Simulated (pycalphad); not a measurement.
All values are pycalphad results on the COST 507 light-alloy database (1999) (1 atm), not direct measurements. These are 1990s assessments: newer ones move some temperatures and phases. Diffusion is slow at the low end, where real alloys seldom reach equilibrium.

Molar enthalpy of Al-1.499Fe (wt.%) in equilibrium (SER reference):

```json
[
 {"T (K)": "1850", "H (kJ/mol)": "57.35", "phases": "LIQUID"},
 {"T (K)": "1775", "H (kJ/mol)": "54.96", "phases": "LIQUID"},
 {"T (K)": "1700", "H (kJ/mol)": "52.57", "phases": "LIQUID"},
 {"T (K)": "1625", "H (kJ/mol)": "50.19", "phases": "LIQUID"},
 {"T (K)": "1550", "H (kJ/mol)": "47.80", "phases": "LIQUID"},
 {"T (K)": "1475", "H (kJ/mol)": "45.42", "phases": "LIQUID"},
 {"T (K)": "1400", "H (kJ/mol)": "43.03", "phases": "LIQUID"},
 {"T (K)": "1325", "H (kJ/mol)": "40.65", "phases": "LIQUID"},
 {"T (K)": "1250", "H (kJ/mol)": "38.26", "phases": "LIQUID"},
 {"T (K)": "1175", "H (kJ/mol)": "35.88", "phases": "LIQUID"},
 {"T (K)": "1100", "H (kJ/mol)": "33.50", "phases": "LIQUID"},
 {"T (K)": "1025", "H (kJ/mol)": "31.12", "phases": "LIQUID"},
 {"T (K)": "975", "H (kJ/mol)": "29.53", "phases": "LIQUID"},
 {"T (K)": "950", "H (kJ/mol)": "28.74", "phases": "LIQUID"},
 {"T (K)": "925", "H (kJ/mol)": "16.98", "phases": "FCC_A1 + AL13FE4"},
 {"T (K)": "900", "H (kJ/mol)": "16.14", "phases": "FCC_A1 + AL13FE4"},
 {"T (K)": "875", "H (kJ/mol)": "15.32", "phases": "FCC_A1 + AL13FE4"},
 {"T (K)": "800", "H (kJ/mol)": "12.94", "phases": "FCC_A1 + AL13FE4"},
 {"T (K)": "725", "H (kJ/mol)": "10.67", "phases": "FCC_A1 + AL13FE4"},
 {"T (K)": "650", "H (kJ/mol)": "8.48", "phases": "FCC_A1 + AL13FE4"},
 {"T (K)": "575", "H (kJ/mol)": "6.36", "phases": "FCC_A1 + AL13FE4"},
 {"T (K)": "500", "H (kJ/mol)": "4.31", "phases": "FCC_A1 + AL13FE4"}
]
```

Cooling from 950 K to 925 K, across the freezing range, releases 11.8 kJ/mol, or 432 J/g. The slope is 32 J/(mol K) in the liquid and 34 J/(mol K) just below the solidus, where it includes any heat of precipitation. Liquidus 928 K, solidus 927 K. Changes were sought between steps of 25 K, so a narrower field can be missed.

Database names, with the compositions (at.%) that they take in these runs: AL13FE4: Al 76 Fe 24. FCC_A1 is fcc.
